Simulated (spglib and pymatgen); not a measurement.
**Cs2CaBr4: one structure**

A powder of Cs2CaBr4 is tetragonal.

Simulated powder pattern, Cu Kα, λ = 1.54184 Å (kinematic, ideal powder, no thermal factors, no anomalous dispersion; the 18 strongest lines at most, above 1 %, up to 2θ = 90°):

| 2θ (°) | I/Imax (%) |
|---|---|
| 9.76 | 12 |
| 21.48 | 13 |
| 22.14 | 45 |
| 24.24 | 48 |
| 29.23 | 12 |
| 29.58 | 32 |
| 29.73 | 100 |
| 31.51 | 79 |
| 43.76 | 43 |
| 45.16 | 29 |
| 51.62 | 12 |
| 51.91 | 12 |
| 54.91 | 22 |
| 55.00 | 34 |
| 55.64 | 18 |
| 74.37 | 16 |
| 74.76 | 13 |
| 82.38 | 13 |

**Question.** What lattice and cell parameters give these lines?

**Answer.** Centring I, a = b = 5.679 Å, c = 18.122 Å, α = β = γ = 90.00°. Lines: 9.76° (002), 21.48° (103), 22.14° (110), 24.24° (112), 29.23° (105), 29.58° (006), 29.73° (114), 31.51° (200), 43.76° (206), 45.16° (220), 51.62° (208), 51.91° (312), 54.91° (226), 55.00° (314), 55.64° (1 1 10), 74.37° (3 1 10), 74.76° (420), 82.38° (426). The structure behind the pattern has space group I4/mmm (No. 139); the lines alone need not fix it.

The structure is the DFT-relaxed one (GGA, GGA+U or r2SCAN) of Materials Project entry mp-1025267. Analysis: spglib and pymatgen, 0.01 Å.
